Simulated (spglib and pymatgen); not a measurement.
**RbMnF3 in Pm-3m**

Space group Pm-3m (No. 221); a = b = c = 4.232 Å, α = β = γ = 90.00°

| atom | site | symmetry | x | y | z |
|---|---|---|---|---|---|
| Rb | 1a | m-3m | 0.0000 | 0.0000 | 0.0000 |
| Mn | 1b | m-3m | 0.5000 | 0.5000 | 0.5000 |
| F | 3c | 4/mm.m | 0.0000 | 0.5000 | 0.5000 |

All Rb atoms are moved by 0.15 Å along [001], the rest is kept.

Which space group has the crystal after this change?

Tetragonal, point group 4mm (order 8, from 48), Pearson symbol tP5. Sites in one of the equivalent settings:

Space group P4mm (No. 99); a = 4.232 Å, b = 4.232 Å, c = 4.232 Å, α = 90.00°, β = 90.00°, γ = 90.00°

| atom | site | symmetry | x | y | z |
|---|---|---|---|---|---|
| Rb | 1a | 4mm | 0.0000 | 0.0000 | 0.0354 |
| Mn | 1b | 4mm | 0.5000 | 0.5000 | 0.5000 |
| F | 2c | 2mm. | 0.0000 | 0.5000 | 0.5000 |
| F | 1b | 4mm | 0.5000 | 0.5000 | 0.0000 |

The structure is the DFT-relaxed one (GGA, GGA+U or r2SCAN) of Materials Project entry mp-558749. Analysis: spglib and pymatgen, 0.01 Å.
